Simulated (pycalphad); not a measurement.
**Effect of Al content in Sn-Al**

CALPHAD calculation (pycalphad, COST 507 light-alloy database (1999)), 1 atm. These are 1990s assessments: newer ones move some temperatures and phases. Amounts are mole fractions of atoms.

| alloy | liquidus (K) | first solid | solidus (K) | phases at 360 K |
|---|---|---|---|---|
| Sn-13.54Al (wt.%) | (withheld) | FCC_A1 | 502 | (withheld) |
| Sn-26.39Al (wt.%) | 858 | FCC_A1 | 502 | FCC_A1 0.61, BCT_A5 0.39 |
| Sn-50.2Al (wt.%) | 872 | FCC_A1 | 502 | FCC_A1 0.82, BCT_A5 0.18 |

**Question.** Fill in the missing entries.

**Answer.** 
- Sn-13.54Al (wt.%), liquidus (K): 824
- Sn-13.54Al (wt.%), phases at 360 K: BCT_A5 0.59, FCC_A1 0.41

FCC_A1 is fcc; BCT_A5 is bct (Sn).
